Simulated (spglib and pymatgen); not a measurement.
A powder of AlAg is hexagonal.

Simulated powder pattern, Mo Kα, λ = 0.71073 Å (kinematic, ideal powder, no thermal factors, no anomalous dispersion; the 18 strongest lines at most, above 1 %, up to 2θ = 45°):

| 2θ (°) | I/Imax (%) |
|---|---|
| 9.21 | 42 |
| 16.12 | 46 |
| 18.47 | 20 |
| 18.60 | 100 |
| 24.61 | 28 |
| 28.11 | 17 |
| 29.64 | 11 |
| 32.36 | 18 |
| 32.57 | 5.7 |
| 33.85 | 19 |
| 33.92 | 16 |
| 37.45 | 2.2 |
| 37.70 | 6.9 |
| 40.00 | 4.0 |
| 41.02 | 5.2 |
| 43.39 | 6.8 |
| 43.55 | 4.3 |
| 44.61 | 12 |

**Question.** What lattice and cell parameters give these lines?

**Answer.** Centring P, a = b = 2.926 Å, c = 4.428 Å, α = β = 90.00°, γ = 120.00°. Lines: 9.21° (0001), 16.12° (1 0 -1 0), 18.47° (0002), 18.60° (1 0 -1 1), 24.61° (1 0 -1 2), 28.11° (1 1 -2 0), 29.64° (1 1 -2 1), 32.36° (1 0 -1 3), 32.57° (2 0 -2 0), 33.85° (1 1 -2 2), 33.92° (2 0 -2 1), 37.45° (0004), 37.70° (2 0 -2 2), 40.00° (1 1 -2 3), 41.02° (1 0 -1 4), 43.39° (2 0 -2 3), 43.55° (2 1 -3 0), 44.61° (2 1 -3 1). The structure behind the pattern has space group P-6m2 (No. 187); the lines alone need not fix it.

The structure is the DFT-relaxed one (GGA, GGA+U or r2SCAN) of Materials Project entry mp-1228901. By spglib and pymatgen, symprec 0.01 Å.
